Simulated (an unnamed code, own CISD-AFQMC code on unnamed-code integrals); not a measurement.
HGa, SMILES `[GaH]` (excited triplet) (charge 0, multiplicity 3). This triplet is an excited state, 2.07 eV above the relaxed singlet at the level composite: frozen-core CCSD(T) with HF/cc-pV5Z and the correlation energy extrapolated as X^-3 from cc-pVQZ and cc-pV5Z, plus CCSDT(Q) minus CCSD(T) in cc-pVTZ // B3LYP-D3(BJ)/def2-TZVP (unnamed code).

Z-matrix (Å, degrees):
```
Ga
H 1 1.6247
```
Charge 0, spin multiplicity 3.

Frozen-core correlation energies in cc-pVDZ at a geometry from B3LYP-D3(BJ)/def2-TZVP, on an HF energy of -1923.71459 Ha (<S^2> = 2.01). Wave-function levels are from the unnamed code, the walk from an own CISD-AFQMC code on the unnamed code integrals (time step 0.005/Ha, trial state from CCSD amplitudes, largest double 0.07).

```csv
level,correlation energy (mHa)
MP2,-50.8
CCSD,-66.0
CCSD(T),-68.1
CCSDTQ,-68.5
```

Task: What correlation energy does phaseless AFQMC give, and where does it lie among these levels?

Result: -68.3 ± 0.1 mHa (one standard error). AFQMC minus each level: MP2 -17.6 mHa, CCSD -2.4 mHa, CCSD(T) -0.2 mHa, CCSDTQ +0.1 mHa.
